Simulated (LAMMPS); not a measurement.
Size series of Au (fcc), shape decahedron, heated in steps.

Level of theory: classical MD, pair style eam, the elements' _u3.eam files (universal-3 set of Foiles, Baskes and Daw), run in LAMMPS.

| atoms | energy above bulk (eV/atom) |
|---|---|
| 100 | 0.402 |
| 383 | 0.252 |
| 695 | 0.205 |
| 1493 | 0.159 |

Task: Fit a straight line, y = a + b x^(-1/3), to these rows (x is the first column, y the second) and predict the run at x = 247.

Result: Least squares gives a = -0.0092007 and b = 1.906. At x = 247 the fit predicts 0.295 eV/atom. The run itself gave 0.290 eV/atom, so the fit is 1.6 % high.
